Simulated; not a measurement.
# GaF (built on the sites of a database entry of TlF): following an unstable mode

Which phase does GaF (built on the sites of a database entry of TlF) fall into along its unstable mode, and how much energy does it gain?

Calculated with an electronic-structure code; DFT LDA, scalar-relativistic, plane waves, PAW.

The structure was built from a prototype and need not be the compound's stable phase.

## Step 1: The starting structure

Symmetry: Fm-3m, No. 225, cubic system. Conventional cell: a = 5.045 Å, b = 5.045 Å, c = 5.045 Å, α = 90.00°, β = 90.00°, γ = 90.00°. Nearest to Ga lie 6 F at 2.52 Å. Nearest to F lie 6 Ga at 2.52 Å. Farther neighbours and most contacts between anions are not listed.

## Step 2: The dispersion

The cell comes from relaxations at this level that are not shown. Stability and thermal properties need the whole zone. Linear response on a 2×2×2 q mesh gives force constants as far as a supercell of that size would, and the tensors from the zone-centre run are typed in so that the long-range dipole term is interpolated apart.

Input file input.yaml:

```yaml
crystal:
  lattice:
    - [-1.7835583772, 1.7835583772, 2.5229296569]
    - [1.7835583772, -1.7835583772, 2.5229296569]
    - [1.7835583772, 1.7835583772, -2.5229296569]
  atoms:
    - { symbol: Ga, position: [0.0, 0.0, 0.0] }
    - { symbol: F, position: [0.5, 0.5, 0.0] }
kpoints:
  mp_grid: { grid: [16, 16, 16] }
hamiltonian:
  xc: lda
scf:
  occupations: { method: fixed }
output:
  eigenvalues: true
phonons:
  method: dfpt
  qmesh: [2, 2, 2]
  temperatures: { t_max: 1000, t_step: 50 }
  qpath:
    path:
      - [[0.0, 0.0, 0.0], [0.0, 0.0, 0.49996054], [2.959e-05, 0.25000986, 0.37494081]]
      - [[-0.37497041, 0.37497041, 0.37497041], [0.0, 0.0, 0.0], [5.919e-05, 0.50001973, -5.919e-05], [-0.24998027, 0.24998027, 0.49996054], [0.0, 0.0, 0.49996054]]
    npoints: 10
  non_analytic_term:
    high_frequency_dielectric_tensor: [[8.6008, 0.0, 0.0], [0.0, 8.6008, 0.0], [0.0, 0.0, 8.5973]]
    born_effective_charges:
      - { species: Ga, tensor: [[1.9214, 0.0, 0.0], [0.0, 1.9214, 0.0], [0.0, 0.0, 1.919]] }
      - { species: F, tensor: [[-1.9214, 0.0, 0.0], [0.0, -1.9214, 0.0], [0.0, 0.0, -1.919]] }
    source: "zone-centre run at this cell"
```

Launch:

```bash
$ dft run input.yaml --threads 4 --pin off --max-ram 7168MiB --backend cpu --events-out ev --progress --plain --runs-dir out
```

Numbers of over 12 decimals in the logs are rounded to 6 here.

What it wrote:

```text
Engine: dft, aarch64-unknown-linux-gnu
Pseudopotentials: kind: paw
Pseudopotential: Ga, paw, valence charge 13, recommended cutoff 420 eV (normal), Ga.paw
Pseudopotential: F, paw, valence charge 7, recommended cutoff 420 eV (normal), F.paw
Functional definition: SPW92
  exchange = slater_x
  correlation = pw_c
Crystal: 2 atoms, lattice volume = 32.103 Å³
Basis set: ecut = 420 eV, 609 PW (Γ), exchange–correlation on 48×48×48 points (8 copies of the dense FFT grid, shifted against one another)
Bands: 14, of which v1, the nominal top of the filled ones, is band 10 counted from 1 (9 counted from 0)
Symmetry: 16 space group operations
k-points: 349 of 4096
Non-local potential: Ga, projectors of the file, l = 0: 2, l = 1: 2, l = 2: 3, l = 3: 1
Non-local potential: F, projectors of the file, l = 0: 2, l = 1: 2, l = 2: 1
PAW form: soft (Blöchl's): semilocal exchange-correlation on the pseudo side does not see the compensation charge
PAW frozen core: Ga, regenerated for the run's functional, and the local potential with it (the file was generated under x = pbe(κ = 0.804, μ = 0.219515), c = pbe(β = 0.066725))
PAW frozen core: F, regenerated for the run's functional, and the local potential with it (the file was generated under x = pbe(κ = 0.804, μ = 0.219515), c = pbe(β = 0.066725))
PAW one-centre angular grid: Ga, 590 points (default); XC on 64 Gauss nodes
PAW one-centre angular grid: F, 110 points (default); XC on 64 Gauss nodes
Initial density: superposition of atomic densities (neutral atoms: chi_scale 0, normalization atom), corrected by the library's trained network
Initial wavefunctions: pseudopotential atomic-orbital guess
Functional: x = slater, c = lda
SCF iter   1: F=—  HF=-4500.558586 eV  |F-HF|=—  |Δ(HF+E_count)|=         —  Δρ=1.07e-2  dr2=2.35e-2  ethr=1.77e-3  ⟨swp⟩=4.2  Hψ=22397  notcnv=0  defer=463
preconditioner: auto → none  [insulator: Δε(μ)=0.695 eV  Ē_g=17.376 eV  n_scr=14 (ndim 8)  ℏωp=29.3 eV  f_vac=0.007  ε∞_Penn≈3.8]
SCF iter   2: F=—  HF=-4500.555985 eV  |F-HF|=—  |Δ(HF+E_count)|=   2.60e-3  Δρ=7.72e-3  dr2=1.36e-2  ethr=1.18e-4  ⟨swp⟩=2.0  Hψ=11891  notcnv=0  defer=669
SCF iter   3: F=—  HF=-4500.552422 eV  |F-HF|=—  |Δ(HF+E_count)|=   3.56e-3  Δρ=1.23e-3  dr2=2.51e-4  ethr=6.80e-5  ⟨swp⟩=2.0  Hψ=8631  notcnv=0  defer=604
SCF iter   4: F=—  HF=-4500.552415 eV  |F-HF|=—  |Δ(HF+E_count)|=   6.62e-6  Δρ=3.05e-4  dr2=1.42e-5  ethr=1.26e-6  ⟨swp⟩=2.2  Hψ=8343  notcnv=0  defer=488
SCF iter   5: F=—  HF=-4500.552418 eV  |F-HF|=—  |Δ(HF+E_count)|=   2.93e-6  Δρ=6.04e-5  dr2=7.12e-7  ethr=7.11e-8  ⟨swp⟩=2.0  Hψ=7705  notcnv=0
SCF iter   6: F=—  HF=-4500.552418 eV  |F-HF|=—  |Δ(HF+E_count)|=   3.78e-7  Δρ=1.38e-5  dr2=3.96e-8  ethr=3.56e-9  ⟨swp⟩=2.0  Hψ=7949  notcnv=0
SCF iter   7: F=—  HF=-4500.552418 eV  |F-HF|=—  |Δ(HF+E_count)|=   3.01e-8  Δρ=5.08e-7  dr2=6.07e-11  ethr=1.98e-10  ⟨swp⟩=2.0  Hψ=8009  notcnv=0
SCF iter   8: F=-4500.552418 eV  HF=-4500.552418 eV  |F-HF|=1.82e-12  |Δ(HF+E_count)|=  6.73e-11  Δρ=5.90e-8  dr2=4.81e-13  ethr=1.00e-12  ⟨swp⟩=6.1  Hψ=24890  notcnv=0
SCF 1 converged in 8 iterations: F = -4500.552418 eV  dr2 = 4.81e-13
  greatest PAW one-centre occupation: 0.996 electrons in one spin orbital (limit 2), on the Ga atom at site 0 (counted from 0), in its partial waves of l = 2
NSCF: frozen V_eff on 349 k-points
NSCF: frozen V_eff on 621 k-points
DFPT response loops at q = (0, 0, 0) (fractional): preconditioner auto → none (the input reference at scf.mixing.eps_inf says where Resta's filter doesn't serve); β = 0.50; Broyden in place of MSR1
NSCF: frozen V_eff on 2196 k-points
DFPT response loops at q = (0, 0, -0.5) (fractional): preconditioner auto → Resta (q_TF=auto, 2.521 Å⁻¹)  ε∞=8.7 (no band partly filled); β = 1.00, the filter's whole step (`scf.mixing.beta` (0.50) is not read by the response loops at its default; to damp them type it under 1.00, their step now; it binds the ground state too); Broyden in place of MSR1
NSCF: frozen V_eff on 2196 k-points
DFPT response loops at q = (0, -0.5, 0) (fractional): mixed as the last ones told, above
NSCF: frozen V_eff on 1242 k-points
DFPT response loops at q = (-0.5, -0.5, -0.5) (fractional): mixed as the last ones told, above
SCF converged after 8 iterations
Free energy (F): -4500.552418 eV
Harris-Foulkes:  -4500.552418 eV  (|F-HF|=1.82e-12)
Internal energy: -4500.552418 eV  (E = F + TS)
E sigma→0 (E₀):  -4500.552418 eV
Fermi energy:    5.591510 eV
--- Per-component energies (eV) ---
  E_band       = -106.665948
  E_kinetic    = 317.969153
  E_local      = -2442.446000  (includes V_loc(G=0)·N_el)
  E_nonlocal   = 497.116952
  E_hartree    = 1073.513444
  E_xc         = -147.111540
  E_vxc        = -159.428318  (∫ρ·V_xc dr)
  E_paw        = -2092.009848  (= ΣΔE_a)
  E_vpaw       = -466.906548  (= ΣTr[D̂ρ^β])
  E_aug_tail   = 0.001898  (compensation charges beyond the density's cutoff)
  E_ewald      = -1709.428209
  E_core_change = 1.841732  (= ΣΔE_core)
  E_smearing   = -0.000000  (= −TS)
  E_closure    = -0.000000  (closes the sum)
  Σ components = -4500.552418   (vs F -4500.552418, Δ=0.00e0)
--- Band table (eV; the first three rows and the last of 349) ---
  k-point 0: bands = [... 6 lower, 0.1381, 1.3211, 1.3211, 1.3220, 14.4678, 14.4712, 14.4712, 17.6601]
  k-point 1: bands = [... 6 lower, -0.0539, 1.3023, 1.3032, 1.6138, 13.9301, 14.1881, 14.1911, 16.9319]
  k-point 2: bands = [... 6 lower, -0.3595, 1.2478, 1.2487, 2.2035, 12.7000, 13.6399, 13.6424, 15.8898]
  k-point 348: bands = [... 6 lower, -0.3402, 0.7826, 0.7826, 3.0877, 8.9847, 12.0971, 12.0971, 12.8279]
--- Phonons (Γ-DFPT): 4 representative perturbations + reference (Σ response iterations 14) ---
  ASR residual: 2.616e-5 → 0.000e0 eV/Å²; symmetrization residual: 1.073e-6 eV/Å²
  ASR residual per site (eV/Å²): 8.90e-6 2.62e-5
  Γ frequencies (cm⁻¹): -93.21 -93.21 -93.12 0.00 0.00 0.00
--- Phonons (arbitrary-q DFPT): 4 irreducible q on the 2×2×2 mesh ---
  q = [0.0000, 0.0000, 0.0000] (star 1, of the zone-centre solve; hermiticity 4.50e-6, symmetrization 4.28e-12): -93.21 -93.21 -93.12 -0.00 -0.00 0.00
  q = [0.0000, 0.0000, -0.5000] (star 2, 4 solved perturbations in 3438 linear systems a pass and spin channel, the states on 1098 of 4096 k-point pairs; hermiticity 6.54e-7, symmetrization 1.09e-8): -217.68 -158.55 -158.45 57.54 57.60 100.90
  q = [0.0000, -0.5000, 0.0000] (star 4, 6 solved perturbations on 1098 of 4096 k-point pairs; hermiticity 1.55e-6, symmetrization 8.33e-7): 5.44 5.86 115.36 115.53 152.73 234.32
  q = [-0.5000, -0.5000, -0.5000] (star 1, 4 solved perturbations in 1940 linear systems a pass and spin channel, the states on 621 of 4096 k-point pairs; hermiticity 1.82e-6, symmetrization 7.36e-9): -217.67 -158.46 -158.46 57.53 57.53 100.87
  sum rule: each row above includes the acoustic sum rule's correction from the zone centre's row sums; it moved no ω² by more than (0.61 cm⁻¹)²
  mesh force constants: q→R imaginary residual 7.05e-40; ASR residual 2.616e-5 → 0.000e0 eV/Å²; symmetrization residual 8.882e-16 eV/Å²
  interpolated dispersion: 63 rows × 6 modes
  density of states and harmonic sums: on the 22×22×24 q-mesh, interpolated from the force constants of a 2×2×2 supercell (with the dipole–dipole term of supplied tensors)
  largest difference from the sums on the solved wave vectors: F 1.16e-1 eV, S 1.33e-4 and C_V 1.19e-5 eV/K
  zero-point energy: 0.022888 eV/cell   skipped modes (ω ≤ 0): 5711, of them read as no rigid motion or as one in doubt: 5708 (1.882e0 modes/cell left out, lowest -217.68 cm⁻¹)   left out of the sums: 3.14e-1 of the cell's modes: C_V's classical limit lies that fraction below 3 k_B per atom; for a crystal, a wire or a layer, F and S can be off by more, and a phonons.interpolated_qmesh denser along its periods is the remedy for the sampling
```

Wall time 2.3 min (4 threads of Arm Neoverse V1, shared host); peak memory 1.4 GiB.

The column dr2 measures how far the density is from self-consistency, as an energy; F and HF (Harris–Foulkes) agree once it is small.

This step gave:

- gap on the k-mesh: 0.7903 eV
- volume per atom: 16.05 Å³
- sum-rule residual before enforcement: 2.62e-5 eV/Å²
- lowest frequency on the path: -217.7 cm⁻¹
- point group: 4/mmm
- highest frequency on the path or at a solved wavevector: 234.3 cm⁻¹
- highest optical mode at the zone centre (no LO-TO term): -93.12 cm⁻¹
- lowest optical zone-centre mode: -93.21 cm⁻¹
- lowest mode on the q mesh (acoustic modes at Γ apart): -217.7 cm⁻¹

Frequencies (cm⁻¹) solved at each irreducible wavevector; negative means imaginary. Frequencies by wavevector, by row:

| q in reciprocal lattice units | star | mode 1 | mode 2 | mode 3 | mode 4 | mode 5 | mode 6 |
| --- | --- | --- | --- | --- | --- | --- | --- |
| 0 0 0 | 1 | -93.2 | -93.2 | -93.1 | 0 | 0 | 0 |
| 0 0 -0.5 | 2 | -217.7 | -158.6 | -158.4 | 57.5 | 57.6 | 100.9 |
| 0 -0.5 0 | 4 | 5.4 | 5.9 | 115.4 | 115.5 | 152.7 | 234.3 |
| -0.5 -0.5 -0.5 | 1 | -217.7 | -158.5 | -158.5 | 57.5 | 57.5 | 100.9 |

Interpolated from a 2×2×2 q mesh, rough between the solved points, with the LO-TO term (at Γ the limit along the path; where Γ stands inside the path, tables give the limit on arrival). Phonon branches along the path, in cm⁻¹:

| point | branch 1 | branch 2 | branch 3 | branch 4 | branch 5 | branch 6 |
| --- | --- | --- | --- | --- | --- | --- |
| Γ | -93 | -93 | 0 | 0 | 0 | 188 |
| halfway | -46 | -46 | 36 | 68 | 68 | 126 |
| X | -218 | -159 | -158 | 58 | 58 | 101 |
| halfway | -202 | -150 | -138 | 53 | 71 | 100 |
| U | -158 | -126 | -64 | 38 | 95 | 97 |
| jump to K | -158 | -126 | -64 | 38 | 95 | 97 |
| halfway | -73 | 43 | 46 | 104 | 109 | 192 |
| Γ | -93 | -93 | 0 | 0 | 0 | 188 |
| halfway | -53 | -53 | 72 | 72 | 111 | 211 |
| L | 5 | 6 | 115 | 116 | 153 | 234 |
| halfway | -58 | -55 | 28 | 60 | 131 | 154 |
| W | -142 | -142 | -80 | 67 | 87 | 87 |
| halfway | -190 | -143 | -126 | 63 | 69 | 98 |
| X | -218 | -159 | -158 | 58 | 58 | 101 |

The phonon branches as a text plot (rows in cm⁻¹):

```
    225 |                                    *******
    206 |                                 ***       *
    187 |***                   ***********           *
    168 |   *                **
    150 |    **             *                  ****** *
    131 |      *                             **      ***
    112 |       **         ******           *  ****    **
     93 |         ************** *         * **    *    *********
     74 |    ***       **  *      **      * *       *  *  *****
     55 |   *** *********    ***    *    * *         ** **   ****
     37 |  *   *         **    ***** *    *         *****
     18 | *                * **  *  **  **        ****
     -1 |*                  *         **        ***
    -20 |                                      *
    -39 |    ***                  **         **
    -58 |   *             * *              **         *
    -76 |  *    *            ********    **              ***
    -95 |**     **       *  *       *****              *    *
   -114 |        *      *  *                            *    *
   -133 |         **   ****                              ******
   -152 |        *  ****  *                                *  ***
   -171 |                *                                  **
   -189 |         **    *
   -208 |           ****                                      ***
         Γ           X  U|K            Γ         L        W     X
```

Symmetry leaves 4 wavevectors to solve. The lowest mode among them, the acoustic zeros apart, lies at q = (0, 0, -0.5) and is imaginary, 217.7i cm⁻¹, so the energy falls along it.

## Step 3: The mode frozen in, largest atomic shift 0 Å

The mode followed lies at q = (0, 0, -0.5) with frequency 217.7i cm⁻¹, the softest among the wavevectors solved. At small amplitude the distorted cell has space group no. 129 by a symmetry search on the positions. The undistorted cell that holds it gives the zero of energy on the same k mesh.

System of this step: GaF (built on the sites of a database entry of TlF). Symmetry: Fm-3m, No. 225, cubic system. Conventional cell: a = 5.045 Å, b = 5.045 Å, c = 5.045 Å, α = 90.00°, β = 90.00°, γ = 90.00°. Ga has 6 F at 2.52 Å nearest. Nearest to F lie 6 Ga at 2.52 Å. Farther neighbours and most contacts between anions are not listed.

Input file input.yaml:

```yaml
crystal:
  lattice:
    - [-1.7835583772, 1.7835583772, 2.5229296569]
    - [1.7835583772, -1.7835583772, 2.5229296569]
    - [3.5671167544, 3.5671167544, 0.0]
  atoms:
    - { symbol: Ga, position: [0.5, 0.5, 0.5] }
    - { symbol: Ga, position: [0.0, 0.0, 0.0] }
    - { symbol: F, position: [1.0, 1.0, 0.5] }
    - { symbol: F, position: [0.5, 0.5, 0.0] }
kpoints:
  mp_grid: { grid: [8, 8, 6] }
hamiltonian:
  xc: lda
scf:
  occupations: { method: gaussian, width: 0.02 }
output:
  forces: true
  stress: true
  eigenvalues: true
```

What it wrote:

```text
[...]
Crystal: 4 atoms, lattice volume = 64.205 Å³
Basis set: ecut = 420 eV, 1245 PW (Γ)
Bands: 24, of which v1, the nominal top of the filled ones, is band 20 counted from 1 (19 counted from 0)
Symmetry: 16 space group operations
[...]
k-points: 84 of 384
[...]
P = ⅓ Tr σ = 0.0116 GPa (0.116 kbar)
--- Band table (eV; the first three rows and the last of 84) ---
  k-point 0: bands = [... 16 lower, 1.3217, 1.3217, 1.3226, 3.0888, 8.9877, 12.0940, 12.0959, 12.8262]
  k-point 1: bands = [... 16 lower, 1.2885, 1.2894, 1.7953, 3.2978, 8.9632, 12.1500, 12.1520, 12.9782]
  k-point 2: bands = [... 16 lower, 1.1953, 1.1963, 2.6273, 3.5643, 9.1800, 11.7764, 12.3371, 12.3391]
  k-point 83: bands = [... 16 lower, 0.2166, 0.2166, 4.5468, 4.5468, 9.5685, 9.5685, 9.5713, 9.5713]
[key lines of the parts left out:]
SCF converged after 6 iterations
Free energy (F): -9001.104616 eV
Fermi energy:    5.986939 eV
```

Run time: 1.7 s. Hardware: 4 threads; peak memory 0.39 GiB; 6.1 s of CPU time.

This step gave:

```
pressure                         : 0.01157 GPa
gap on the k-mesh                : 0.7900 eV
energy from the undistorted cell : 0 meV/atom
```

At this level the gap is 0.79 eV on the k-mesh of the self-consistent run, which can miss the band edges.

## Step 4: The mode frozen in, largest atomic shift 0.6 Å

The atoms are moved along the unstable eigenvector, the largest shift by 0.6 Å, with the cell fixed.

input.yaml, the sections that differ from step 3:

```yaml
crystal:
  lattice:
    - [-1.7835583772, 1.7835583772, 2.5229296569]
    - [1.7835583772, -1.7835583772, 2.5229296569]
    - [3.5671167544, 3.5671167544, 0.0]
  atoms:
    - { symbol: Ga, position: [0.5, 0.5, 0.5000304242] }
    - { symbol: Ga, position: [0.0, 0.0, -3.04242e-05] }
    - { symbol: F, position: [1.0, 1.0, 0.6189375336] }
    - { symbol: F, position: [0.5, 0.5, -0.1189375336] }
# kpoints, hamiltonian, scf, output: as in step 3
```

What it wrote:

```text
[...]
Crystal: 4 atoms, lattice volume = 64.205 Å³
Basis set: ecut = 420 eV, 1245 PW (Γ)
Bands: 24, of which v1, the nominal top of the filled ones, is band 20 counted from 1 (19 counted from 0)
Symmetry: 8 space group operations
[...]
k-points: 84 of 384
[...]
--- Band table (eV; the first three rows and the last of 84) ---
  k-point 0: bands = [... 16 lower, 0.2343, 1.1420, 1.1420, 5.1023, 9.5037, 11.8982, 11.8990, 12.7180]
  k-point 1: bands = [... 16 lower, 0.8099, 1.1363, 1.1363, 4.8982, 9.6523, 11.7481, 11.7487, 12.8619]
  k-point 2: bands = [... 16 lower, 1.1237, 1.1237, 1.9455, 4.2358, 10.1956, 11.4896, 11.4899, 13.2760]
  k-point 83: bands = [... 16 lower, 0.8054, 0.8055, 4.9906, 4.9907, 7.5974, 7.5997, 10.6085, 10.6113]
[key lines of the parts left out:]
SCF converged after 7 iterations
Free energy (F): -9001.608476 eV
Fermi energy:    6.019168 eV
P = ⅓ Tr σ = 1.8049 GPa (18.049 kbar)
```

It took 1.8 s on 4 threads; peak memory 0.39 GiB.

Numbers from this step:

- pressure: 1.805 GPa
- gap on the k-mesh: 1.814 eV
- energy from the undistorted cell: -126.0 meV/atom

The energy, extrapolated to zero smearing, is -125.97 meV/atom against the undistorted cell.

The run ends at a pressure of 1.80 GPa, with forces up to 0.90 eV/Å.

## Step 5: Energy along the mode, all amplitudes (two of the runs are shown above)

An imaginary frequency means negative curvature, so the energy should fall and then rise again as anharmonic terms take over.

Numbers from this step:

| Property | Result |
| --- | --- |
| depth at the lowest point sampled | 126.0 meV/atom |
| largest atomic shift at that point | 0.6 Å |

Energy from the parent against largest atomic shift:

| largest atomic shift (Å) | energy from the parent (meV/atom) |
| --- | --- |
| 0.000 | 0 |
| 0.040 | -1.35 |
| 0.080 | -5.33 |
| 0.140 | -15.8 |
| 0.220 | -36.5 |
| 0.320 | -69.1 |
| 0.450 | -110 |
| 0.600 | -126 |

Displacement at unit largest shift by atom:

| atom | x (Å) | y (Å) | z (Å) | size |
| --- | --- | --- | --- | --- |
| Ga1 | 0.000 | 0.000 | 0.000 | 0.000 |
| Ga2 | 0.000 | 0.000 | 0.000 | 0.000 |
| F3 | 0.707 | 0.707 | 0.000 | 1.000 |
| F4 | -0.707 | -0.707 | 0.000 | 1.000 |

The lowest of the steps tried is the last one, at 0.6 Å, 126 meV/atom below the parent; the bottom of the well need not coincide with a step.

(Continued in part 2 of 2.)

[Logs are printed without paths, hosts, clocks, repeated set-up lines and the standing remarks that a program may print on its own settings, such as how far it seeks lower states.]

[Hosts, paths, dates, database ids (printed as entryN), source tags and the programs' standing remarks are cut or masked in the printed files.]
